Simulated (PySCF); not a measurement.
Gas-phase reaction: 2 Sn(CH₃)₄ + 2 C₂H₂ (acetylene) → 2 SnH₂ + 3 C₄H₈ (cis-2-butene)

Method: PySCF energies plus ideal-gas RRHO corrections (1 bar). † marks an energy on the PBE0/def2-TZVP geometry and frequencies. MP2 and CCSD(T) freeze the core. All species are closed-shell singlets. Sn: scalar-relativistic def2 core potential, no spin-orbit coupling. SnH₂: computed as isolated molecules; such fragments, hydroxides, amides, oligomers or adducts are transient or little studied in the gas. MP2 isn't extrapolated to the basis-set limit. CCSD(T) isn't extrapolated to the basis-set limit.

MP2/def2-TZVPP† gives ΔH°(298 K) = 105 kJ.

### Question
What do BLYP/def2-TZVP†, CCSD(T)/def2-SVP†, LDA/def2-TZVP† give?

### Answer
BLYP/def2-TZVP†: -62 kJ; CCSD(T)/def2-SVP†: -81 kJ; LDA/def2-TZVP†: -64 kJ. For scale, ΔH°(298 K) is 105 kJ at this level, 11 kJ at ωB97M-V/def2-TZVP†, and runs from -655 to 105 kJ over the 16 levels computed.
